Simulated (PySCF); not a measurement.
Gas-phase reaction: 2 AlCl3 + Al2F6 = 2 ClF + 4 AlClF

Energies from PySCF (xtb for GFN2), thermal terms from the rigid-rotor harmonic-oscillator model, ideal gas at 1 bar. The comparison is the NASA 1993 polynomial table, which mixes measured and estimated data. After a fit of one offset per element over all species, the range-separated, M06-2X, PBE0/def2-QZVP and CCSD(T)/def2-TZVPP enthalpies, where run, lie to one side of the table for Al2F6 (+36 kJ/mol), AlClF (+54 kJ/mol): a fault of the table's entry, another state or a shared error of the levels is possible; this was not checked at source. S°(298 K) at PBE0/def2-TZVP differs from the NASA 1993 table for Al2F6 (+7 J/mol/K); whether the harmonic model or the table's entry is off was not settled. † marks an energy on the PBE0/def2-TZVP geometry and frequencies; other levels use their own. 6-31G* has spherical d functions here. Open shells (unrestricted): AlClF (multiplicity 2); the rest are closed-shell singlets. GFN2 has no spin-polarisation term. B3LYP is the form with VWN-RPA correlation. For this reaction the table lies outside the span of B3LYP, M06-2X, MP2, PBE0, r2SCAN, ωB97M-V, ωB97X-V in their largest bases here; which side is off was not settled. The harmonic model lacks anharmonicity and excited electronic states, which grow with temperature; levels with a mode under 35 cm⁻¹ are left out. Soft modes under 120 cm⁻¹ make the harmonic entropy rough for Al2F6. The table's entry may be an old estimate for AlCl3, Al2F6, ClF, AlClF (not checked at source).

```json
[
 {"level": "table", "ΔH°(298 K), kJ": "1744.1", "minus table": "-", "ΔG°(1000 K), kJ": "1206.9"},
 {"level": "B3LYP/6-31G*", "ΔH°(298 K), kJ": "1903.8", "minus table": "159.7", "ΔG°(1000 K), kJ": "1366.2"},
 {"level": "GFN2-xTB", "ΔH°(298 K), kJ": "1719.7", "minus table": "-24.4", "ΔG°(1000 K), kJ": "1195.8"},
 {"level": "HF/def2-TZVP†", "ΔH°(298 K), kJ": "1844.8", "minus table": "100.7", "ΔG°(1000 K), kJ": "1312.1"},
 {"level": "PBE/def2-SVP", "ΔH°(298 K), kJ": "1885.7", "minus table": "141.6", "ΔG°(1000 K), kJ": "1353.3"},
 {"level": "PBE/def2-TZVP†", "ΔH°(298 K), kJ": "1786.3", "minus table": "42.2", "ΔG°(1000 K), kJ": "1253.7"},
 {"level": "ωB97M-V/def2-TZVP†", "ΔH°(298 K), kJ": "1964.1", "minus table": "220.0", "ΔG°(1000 K), kJ": "1431.5"}
]
```
